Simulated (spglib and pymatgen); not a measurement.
# Nd$_{3}$Sn$_{5}$Au$_{6}$ in Pmmn

Space group Pmmn, origin choice 1 (No. 59); a = 4.617 Å, b = 13.769 Å, c = 10.369 Å, α = 90.00°, β = 90.00°, γ = 90.00°

| atom | site | symmetry | x | y | z |
|---|---|---|---|---|---|
| Nd | 2a | mm2 | 0.0000 | 0.0000 | 0.7557 |
| Nd | 4e | m.. | 0.5000 | 0.1872 | 0.2453 |
| Sn | 4e | m.. | 0.0000 | 0.1432 | 0.4761 |
| Sn | 4e | m.. | 0.0000 | 0.3369 | 0.1199 |
| Sn | 2a | mm2 | 0.0000 | 0.0000 | 0.2292 |
| Au | 4e | m.. | 0.0000 | 0.1434 | 0.0258 |
| Au | 2b | mm2 | 0.5000 | 0.0000 | 0.0393 |
| Au | 4e | m.. | 0.0000 | 0.3410 | 0.3786 |
| Au | 2b | mm2 | 0.5000 | 0.0000 | 0.4355 |

Q: What layers does a cut along (010) meet, and what is the surface unit cell?

A: Surface mesh 4.617 Å × 10.369 Å, angle 90.0°, area 47.87 Å². The stacking repeats (up to a lateral shift) every 13.769 Å. Layers (atoms within 0.1 Å grouped), per mesh:

```
layer  height (Å)      atoms  gap to next (Å)
-----  ----------  ---------  ---------------
1            0.00      Sn Au             0.24
2            0.25      Au Sn             0.36
3            0.61         Nd             1.73
4            2.34         Nd             0.36
5            2.70      Sn Au             0.24
6            2.94      Au Sn             1.97
7            4.91  Au2 Nd Sn             1.97
8            6.89      Sn Au             0.24
9            7.13      Au Sn             0.36
10           7.49         Nd             1.73
11           9.22         Nd             0.36
12           9.58      Sn Au             0.24
13           9.82      Au Sn             1.97
14          11.80  Au2 Nd Sn             1.97
```

Structure: Materials Project mp-1192602, relaxed with DFT. Analysis: spglib and pymatgen, 0.01 Å.
